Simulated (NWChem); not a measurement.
System: C₂H₇FSi; SMILES C[SiH2]CF

Input file for NWChem:

```
start job
memory heap 200 mb stack 900 mb global 1100 mb
geometry units angstroms noautosym nocenter noautoz
  C     -1.010860     1.563474     0.122063
  Si     0.601899     0.644811    -0.144514
  C      0.412042    -1.159360     0.431777
  F     -0.651689    -1.738963    -0.238387
  H     -1.253989     1.634867     1.193429
  H     -0.966233     2.583450    -0.288405
  H     -1.829335     1.024074    -0.378859
  H      0.969359     0.642301    -1.593978
  H      1.725337     1.260393     0.632691
  H      0.219618    -1.212644     1.519083
  H      1.325311    -1.749062     0.235502
end
basis spherical
  * library def2-svp
end
dft
  xc pbe0
  iterations 150
end
cosmo
  do_cosmo_smd true
  solvent water
end
task dft energy
```

Structure relaxed at the PBE0/def2-SVP level. Solvent: water.

Level: PBE0/def2-SVP with SMD (1 M gas to 1 M solution), gas-phase geometry. Reactions with the solvent are ignored.

Problem. Predict the main results of this run. (PBE0/def2-SVP, SMD on the gas-phase geometry.) Quantities: solvation free energy (kcal/mol); cavity-dispersion-structure term (kcal/mol); dipole in solution (D).

Solution. 
| Quantity | Value |
|---|---|
| solvation free energy (kcal/mol) | 1.2 |
| cavity-dispersion-structure term (kcal/mol) | 4.3 |
| dipole in solution (D) | 1.73 |
